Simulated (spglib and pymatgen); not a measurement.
YMg4Cu structure problem

YMg$_{4}$Cu: orthorhombic, a = 13.2435 Å, b = 19.9397 Å, c = 4.0465 Å, α = 90.00°, β = 90.00°, γ = 90.00°.

Problem. Compute d for (321) and (211) and their interplanar angle.

Solution. d(321) = 2.858 Å, d(211) = 3.402 Å, angle between normals 12.8°; both lie in the zone [1 -1 -1].

Problem. Give the spacings of the planes (-2 3 2) and (111) and the angle between them.

Solution. d(-2 3 2) = 1.858 Å, d(111) = 3.799 Å, angle between normals 33.4°; both lie in the zone [1 4 -5].

Problem. Compute d for (1 -2 2) and (2 3 -2) and their interplanar angle.

Solution. d(1 -2 2) = 1.961 Å, d(2 3 -2) = 1.858 Å, angle between normals 154.6°; both lie in the zone [-2 6 7].

The structure is the DFT-relaxed one (GGA, GGA+U or r2SCAN) of Materials Project entry mp-570765. (spglib and pymatgen; tolerance 0.01 Å.)
